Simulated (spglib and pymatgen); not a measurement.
## SrO10: one structure

```cif
data_O20Sr2
_chemical_formula_sum 'Sr2 O20'
_space_group_name_H-M_alt 'P4/mcc'
_space_group_IT_number 124
_space_group_name_Hall '-P 4 2c'
_cell_length_a 5.84975
_cell_length_b 5.84975
_cell_length_c 10.77000
_cell_angle_alpha 90.000
_cell_angle_beta 90.000
_cell_angle_gamma 90.000
loop_
_atom_site_label
_atom_site_type_symbol
_atom_site_symmetry_multiplicity
_atom_site_Wyckoff_symbol
_atom_site_fract_x
_atom_site_fract_y
_atom_site_fract_z
_atom_site_occupancy
Sr1 Sr 2 b 0.00000 0.00000 0.00000 1
O1 O 4 h 0.50000 0.50000 0.05705 1
O2 O 16 n 0.06062 0.40921 0.09796 1
```

Problem. Which lines does a powder of this crystal give with Cu Kα radiation (λ = 1.54184 Å)?

Solution. Simulated powder pattern, Cu Kα, λ = 1.54184 Å (kinematic, ideal powder, no thermal factors, no anomalous dispersion; the 30 strongest lines at most, above 1 %, up to 2θ = 90°):

```json
[
 {"2θ (°)": "15.15", "d (Å)": "5.850", "I/Imax (%)": "29", "hkl": "(100)"},
 {"2θ (°)": "16.46", "d (Å)": "5.385", "I/Imax (%)": "100", "hkl": "(002)"},
 {"2θ (°)": "22.44", "d (Å)": "3.962", "I/Imax (%)": "28", "hkl": "(102)"},
 {"2θ (°)": "27.18", "d (Å)": "3.280", "I/Imax (%)": "26", "hkl": "(112)"},
 {"2θ (°)": "30.56", "d (Å)": "2.925", "I/Imax (%)": "65", "hkl": "(200)"},
 {"2θ (°)": "34.91", "d (Å)": "2.570", "I/Imax (%)": "43", "hkl": "(202)"},
 {"2θ (°)": "35.31", "d (Å)": "2.542", "I/Imax (%)": "6.5", "hkl": "(211)"},
 {"2θ (°)": "36.75", "d (Å)": "2.446", "I/Imax (%)": "12", "hkl": "(104)"},
 {"2θ (°)": "38.25", "d (Å)": "2.353", "I/Imax (%)": "12", "hkl": "(212)"},
 {"2θ (°)": "39.95", "d (Å)": "2.257", "I/Imax (%)": "45", "hkl": "(114)"},
 {"2θ (°)": "43.77", "d (Å)": "2.068", "I/Imax (%)": "15", "hkl": "(220)"},
 {"2θ (°)": "46.58", "d (Å)": "1.950", "I/Imax (%)": "4.2", "hkl": "(300)"},
 {"2θ (°)": "47.07", "d (Å)": "1.931", "I/Imax (%)": "15", "hkl": "(222)"},
 {"2θ (°)": "48.52", "d (Å)": "1.876", "I/Imax (%)": "16", "hkl": "(214)"},
 {"2θ (°)": "49.26", "d (Å)": "1.850", "I/Imax (%)": "9.2", "hkl": "(310)"},
 {"2θ (°)": "49.73", "d (Å)": "1.833", "I/Imax (%)": "4.8", "hkl": "(302)"},
 {"2θ (°)": "52.29", "d (Å)": "1.750", "I/Imax (%)": "16", "hkl": "(312)"},
 {"2θ (°)": "53.39", "d (Å)": "1.716", "I/Imax (%)": "6.5", "hkl": "(106)"},
 {"2θ (°)": "55.83", "d (Å)": "1.647", "I/Imax (%)": "12", "hkl": "(116)"},
 {"2θ (°)": "57.44", "d (Å)": "1.604", "I/Imax (%)": "4.7", "hkl": "(321)"},
 {"2θ (°)": "59.51", "d (Å)": "1.553", "I/Imax (%)": "5.0", "hkl": "(322)"},
 {"2θ (°)": "60.75", "d (Å)": "1.525", "I/Imax (%)": "9.0", "hkl": "(314)"},
 {"2θ (°)": "62.78", "d (Å)": "1.480", "I/Imax (%)": "10", "hkl": "(216)"},
 {"2θ (°)": "74.67", "d (Å)": "1.271", "I/Imax (%)": "4.7", "hkl": "(422)"},
 {"2θ (°)": "75.79", "d (Å)": "1.255", "I/Imax (%)": "5.4", "hkl": "(414)"},
 {"2θ (°)": "80.18", "d (Å)": "1.197", "I/Imax (%)": "4.7", "hkl": "(218)"},
 {"2θ (°)": "81.88", "d (Å)": "1.177", "I/Imax (%)": "4.4", "hkl": "(424)"},
 {"2θ (°)": "84.44", "d (Å)": "1.147", "I/Imax (%)": "4.7", "hkl": "(510)"},
 {"2θ (°)": "86.80", "d (Å)": "1.122", "I/Imax (%)": "5.0", "hkl": "(512)"},
 {"2θ (°)": "87.67", "d (Å)": "1.113", "I/Imax (%)": "5.1", "hkl": "(416)"}
]
```

The structure is the DFT-relaxed one (GGA, GGA+U or r2SCAN) of Materials Project entry mp-1179236. Worked out with spglib and pymatgen to 0.01 Å.
